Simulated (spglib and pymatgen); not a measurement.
```cif
data_Al8Ge4La8
_chemical_formula_sum 'La8 Al8 Ge4'
_space_group_name_H-M_alt 'Cmcm'
_space_group_IT_number 63
_space_group_name_Hall '-C 2c 2'
_cell_length_a 4.16476
_cell_length_b 27.08073
_cell_length_c 4.57906
_cell_angle_alpha 90.000
_cell_angle_beta 90.000
_cell_angle_gamma 90.000
loop_
_atom_site_label
_atom_site_type_symbol
_atom_site_symmetry_multiplicity
_atom_site_Wyckoff_symbol
_atom_site_fract_x
_atom_site_fract_y
_atom_site_fract_z
_atom_site_occupancy
La1 La 4 c 0.00000 0.20495 0.25000 1
La2 La 4 c 0.00000 0.57491 0.25000 1
Al1 Al 4 c 0.00000 0.11879 0.75000 1
Al2 Al 4 c 0.00000 0.02347 0.75000 1
Ge1 Ge 4 c 0.00000 0.32652 0.25000 1
```

Problem. Compute the powder pattern for Mo Kα radiation (λ = 0.71073 Å).

Solution. Simulated powder pattern, Mo Kα, λ = 0.71073 Å (kinematic, ideal powder, no thermal factors, no anomalous dispersion; the 30 strongest lines at most, above 1 %, up to 2θ = 45°):

```
2θ (°)  I/Imax (%)       hkl
------  ----------  --------
3.01            24     (020)
9.40            12     (021)
9.90           7.8     (110)
12.05           24     (080)
12.36           29     (150)
12.69           24     (061)
13.33           21     (111)
14.00          100     (131)
15.00           37     (081)
15.25           21     (151)
16.76           26     (190)
16.96           19     (171)
17.86           30     (002)
19.65           23     (200)
21.30           12  (1 11 1)
21.60           11     (082)
21.78           13     (152)
21.99           12  (1 13 0)
23.12          8.7     (280)
23.46          9.3     (261)
24.58           18     (192)
24.81           19     (281)
25.87           15  (0 16 1)
26.67           19     (202)
28.47           11  (1 13 2)
29.08           13     (133)
29.36          8.6     (282)
31.37           10     (331)
32.70           14  (2 16 1)
41.83          6.3  (2 16 3)
```

Coordinates from mp-1079988 of the Materials Project (computed, not measured). Worked out with spglib and pymatgen to 0.01 Å.
